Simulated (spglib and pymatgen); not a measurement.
```cif
data_Ba8Er4O24Sb4
_chemical_formula_sum 'Ba8 Er4 Sb4 O24'
_space_group_name_H-M_alt 'Fm-3m'
_space_group_IT_number 225
_space_group_name_Hall '-F 4 2 3'
_cell_length_a 8.48530
_cell_length_b 8.48530
_cell_length_c 8.48530
_cell_angle_alpha 90.000
_cell_angle_beta 90.000
_cell_angle_gamma 90.000
loop_
_atom_site_label
_atom_site_type_symbol
_atom_site_symmetry_multiplicity
_atom_site_Wyckoff_symbol
_atom_site_fract_x
_atom_site_fract_y
_atom_site_fract_z
_atom_site_occupancy
Ba1 Ba 8 c 0.25000 0.25000 0.25000 1
Er1 Er 4 a 0.00000 0.00000 0.00000 1
Sb1 Sb 4 b 0.50000 0.50000 0.50000 1
O1 O 24 e 0.00000 0.00000 0.26202 1
```

How many optical modes are there at Γ, of which symmetry, and which show in IR and Raman spectra?

Point group m-3m, 10 atoms in the primitive cell, 30 modes. Γ = A1g + Eg + T1g + 2T2g + 5T1u + T2u. Acoustic: T1u. IR active: 4T1u. Raman active: A1g + Eg + 2T2g. Silent: T1g + T2u. (Labels as in phonopy's character tables, standard setting.)

Structure: Materials Project mp-6231, relaxed with DFT. By spglib and pymatgen, symprec 0.01 Å.
